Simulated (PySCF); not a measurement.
Homolysis of single bonds, series Si Br-H. Gas-phase values, no solvent. Strings in code marks are SMILES.

The highest occupied spin orbital from two functionals at the same geometries (B3LYP-D3(BJ)/def2-TZVP), both in PySCF: PBE-D3(BJ)/def2-TZVP and B3LYP-D3(BJ)/def2-TZVP. B3LYP has the VWN-RPA correlation part, as in Gaussian. 

```
species                            PBE-D3(BJ)/def2-TZVP (eV)
---------------------------------  -------------------------
radical fragment (`Br[Si](Br)Br`)                      -5.83
radical fragment (`[Br]`)                              -7.43
radical fragment (`[SiH](Br)Br`)                       -5.61
radical fragment (`[SiH2]Br`)                          -5.43
```

Problem. What does B3LYP-D3(BJ)/def2-TZVP give for each?

Solution. 
- radical fragment (`Br[Si](Br)Br`): -6.70
- radical fragment (`[Br]`): -8.51
- radical fragment (`[SiH](Br)Br`): -6.50
- radical fragment (`[SiH2]Br`): -6.29
Over these rows, drawn at random from the members with no instability flagged (it was tested for open shells, ions and some series alone), PBE minus B3LYP-D3(BJ): mean +0.92 eV, from +0.86 eV to +1.08 eV.
